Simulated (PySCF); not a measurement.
Si(F)(Cl)2(Me), SMILES C[Si](F)(Cl)Cl, singlet (PBE0/def2-SVP optimised geometry):

```
8

C      1.107    -0.435     0.000
Si    -0.735    -0.435     0.000
F     -1.295    -1.165     1.326
Cl    -1.489    -1.453    -1.608
Cl    -1.490     1.468     0.000
H      1.487     0.099     0.883
H      1.490     0.063    -0.903
H      1.487    -1.468     0.019
```

Calculation: PBE0/def2-TZVP in PySCF 2.14.0.

Q: What are the frontier orbital energies and the dipole moment?

A: HOMO-2 -9.65 eV, HOMO-1 -9.53 eV, HOMO -9.39 eV, LUMO 0.51 eV, LUMO+1 0.90 eV; dipole moment 2.23 D.

On the same geometry PBE/def2-TZVP (PySCF 2.14.0) gives HOMO-2 -8.17 eV, HOMO-1 -8.12 eV, HOMO -7.94 eV, LUMO -0.50 eV, LUMO+1 -0.04 eV; dipole moment 2.15 D.

Meta-Löwdin charges at PBE0/def2-TZVP: C1 -0.63, Si2 1.23, F3 -0.49, Cl4 -0.28, Cl5 -0.28, H6 0.15, H7 0.15, H8 0.15.
